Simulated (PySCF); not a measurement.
Zr(OH)3(NH2) (H5NO3Zr), SMILES [NH2][Zr]([OH])([OH])[OH], multiplicity 1.

Geometry: B3LYP-D3(BJ)/def2-SVP. The multiplicity is an assumed one; no other spin state was optimised. The structure was generated by enumeration; whether it is a known compound was not checked. The def2 effective core potentials stand for the cores of Zr; spin–orbit coupling is left out. The values are those of a single conformer.

Computed with TDDFT-PBE/def2-SVPD (PySCF 2.14.0).

Vertical excitations. The molecule is in vacuum. State labels are in the subgroup Cs.

### Question
Estimate the UV-visible absorptions. (An estimate is asked for; the answer gives what the named calculation found.)

### Answer

| state | symmetry | energy (eV) | λ (nm) | f | main pairs |
|---|---|---|---|---|---|
| S1 | A' | 4.85 | 256 | 0.017 | HOMO→LUMO 99 % |
| S2 | A" | 4.93 | 251 | 0.002 | HOMO→LUMO+1 100 % |
| S3 | A" | 5.46 | 227 | 0.000 | HOMO→LUMO+3 100 % |
| S4 | A' | 5.57 | 223 | 0.009 | HOMO→LUMO+4 80 %, HOMO→LUMO+2 17 % |
| S5 | A' | 5.66 | 219 | 0.040 | HOMO→LUMO+2 61 %, HOMO→LUMO+4 18 %, HOMO→LUMO+8 13 % |
| S6 | A' | 5.84 | 212 | 0.023 | HOMO→LUMO+5 95 % |
| S7 | A" | 5.91 | 210 | 0.003 | HOMO→LUMO+6 100 % |
| S8 | A' | 6.14 | 202 | 0.006 | HOMO→LUMO+7 89 % |
| S9 | A" | 6.15 | 202 | 0.001 | HOMO−1→LUMO 100 % |
| S10 | A' | 6.31 | 196 | 0.013 | HOMO−1→LUMO+1 90 % |
| T1 | A' | 4.74 | 262 | 0 | HOMO→LUMO 98 % |
| T2 | A" | 4.81 | 258 | 0 | HOMO→LUMO+1 100 % |
| T3 | A' | 4.99 | 248 | 0 | HOMO→LUMO+2 95 % |
| T4 | A" | 5.41 | 229 | 0 | HOMO→LUMO+3 100 % |
Triplets are in the Tamm–Dancoff approximation, which puts them higher than full response would, so one can lie above its singlet here.
